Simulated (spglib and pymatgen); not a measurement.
Space group P4/mbm (No. 127); a = 7.687 Å, b = 7.687 Å, c = 3.567 Å, α = 90.00°, β = 90.00°, γ = 90.00°

| atom | site | symmetry | x | y | z |
|---|---|---|---|---|---|
| Tm | 4h | m.2m | 0.1689 | 0.3311 | 0.5000 |
| Cd | 2a | 4/m.. | 0.0000 | 0.0000 | 0.0000 |
| Pd | 4g | m.2m | 0.3690 | 0.1310 | 0.0000 |

Q: Decompose the zone-centre vibrations into irreducible representations and say which are IR or Raman active.

A: Point group 4/mmm, 10 atoms in the primitive cell, 30 modes. Γ = 2A1g + 2A2g + 2B1g + 2B2g + 2Eg + A1u + 3A2u + 2B1u + 6Eu. Acoustic: A2u + Eu. IR active: 2A2u + 5Eu. Raman active: 2A1g + 2B1g + 2B2g + 2Eg. Silent: 2A2g + A1u + 2B1u. (Labels as in phonopy's character tables, standard setting.)

Q: State what symmetry allows for the dielectric, piezoelectric and elastic tensors.

A: 
```
Item                                                                                   Result
------------------------  -------------------------------------------------------------------
Point group                                                                             4/mmm
Centre of inversion                                                                       yes
Chiral (Sohncke) group                                                                     no
Spontaneous polarisation                                                            forbidden
Dielectric tensor                                       2 independent; non-zero ε11, ε22, ε33
Piezoelectric tensor                                                                 all zero
Elastic tensor            6 independent; non-zero C11, C12, C13, C22, C23, C33, C44, C55, C66
```

(Cartesian frame: a along x, b in the xy plane; Voigt indices.)

The structure is the DFT-relaxed one (GGA, GGA+U or r2SCAN) of Materials Project entry mp-1207238. Analysis: spglib and pymatgen, 0.01 Å.
